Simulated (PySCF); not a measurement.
Gas-phase reaction: GaH3 + NH2 → GaNH2 + 3 H

Energies from PySCF (xtb for GFN2), thermal terms from the rigid-rotor harmonic-oscillator model, ideal gas at 1 bar. † marks an energy on the PBE0/def2-TZVP geometry and frequencies; other levels use their own. MP2 freezes the core. 6-31G* has spherical d functions here. Open shells (unrestricted): NH2 (multiplicity 2), H (multiplicity 2); the rest are closed-shell singlets. GFN2 has no spin-polarisation term. B3LYP is the form with VWN-RPA correlation. Ga: all electrons, no relativistic terms. GaH3, GaNH2: computed as isolated molecules; such fragments, hydroxides, amides, oligomers or adducts are transient or little studied in the gas. MP2 isn't extrapolated to the basis-set limit; its ΔH°(298 K) is 369.4 kJ in def2-SVP and 382.5 kJ in def2-TZVPP. The harmonic model lacks anharmonicity and excited electronic states, which grow with temperature; levels with a mode under 35 cm⁻¹ are left out.

ΔH° and ΔS° at 298 K: B3LYP/6-31G* 425 kJ, 183 J/K; BLYP/def2-TZVP† 406 kJ, 182 J/K; GFN2-xTB 402 kJ, 182 J/K; MP2/def2-SVP† 369 kJ, 182 J/K.

**Question.** With the heat capacities included, give log10 K (1 bar) at 600, 1000, 1600, 1800, 2000 K from B3LYP/6-31G*, BLYP/def2-TZVP†, GFN2-xTB, MP2/def2-SVP†.

**Answer.** 
| T (K) | B3LYP/6-31G* | BLYP/def2-TZVP† | GFN2-xTB | MP2/def2-SVP† |
|---|---|---|---|---|
| 600 | -27.1 | -25.4 | -25.2 | -22.3 |
| 1000 | -11.8 | -10.8 | -10.8 | -9.0 |
| 1600 | -3.1 | -2.5 | -2.5 | -1.3 |
| 1800 | -1.4 | -0.9 | -1.0 | 0.1 |
| 2000 | -0.1 | 0.4 | 0.2 | 1.3 |
